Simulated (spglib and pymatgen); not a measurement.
Space group I4/mmm (No. 139); a = b = 3.153 Å, c = 11.119 Å, α = β = γ = 90.00°

```csv
atom,site,symmetry,x,y,z
Hf,4e,4mm,0.0000,0.0000,0.3439
Cu,2a,4/mmm,0.0000,0.0000,0.0000
```

Describe the stacking of atomic layers parallel to (100) and the surface mesh of an ideal cut.

Surface mesh 3.153 Å × 11.119 Å, angle 90.0°, area 35.06 Å². The stacking repeats (up to a lateral shift) every 1.576 Å. Layers (atoms within 0.1 Å grouped), per mesh:

```json
[
 {"layer": "1", "height (Å)": "0.00", "atoms": "Cu Hf2", "gap to next (Å)": "1.58"}
]
```

Coordinates from mp-30581 of the Materials Project (computed, not measured). By spglib and pymatgen, symprec 0.01 Å.
